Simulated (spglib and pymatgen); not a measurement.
This cell was written in a non-standard basis with a shifted origin.

```xyz
6
Lattice="1.9448 6.3829 -4.2041 1.9448 -6.3829 4.2041 3.8896 0.0000 -4.2041" Properties=species:S:1:pos:R:3 pbc="T T T"
Au     4.9680    -1.4843    -1.3321
Au     3.0232    -1.5617     0.7699
Au     3.0232     2.6170    -3.4342
Au     3.0232     0.7200    -1.3321
Mg     4.9680     0.4693    -3.4342
Mg     4.9680     2.8677    -5.5362
```

Reduce this cell to its standard setting and name the space group.

Orthorhombic, point group mmm, Pearson symbol oS12; the primitive cell holds 6 atoms. Sites, in one of the equivalent choices of origin:

Space group Cmcm (No. 63); a = 3.8896 Å, b = 12.7659 Å, c = 4.2041 Å, α = β = γ = 90.00°

```csv
atom,site,symmetry,x,y,z
Mg,4c,m2m,0.0000,0.4061,0.2500
Au,4c,m2m,0.0000,0.7470,0.2500
Au,4c,m2m,0.0000,0.0743,0.2500
```

Structure: Materials Project mp-1185857, relaxed with DFT. By spglib and pymatgen, symprec 0.01 Å.
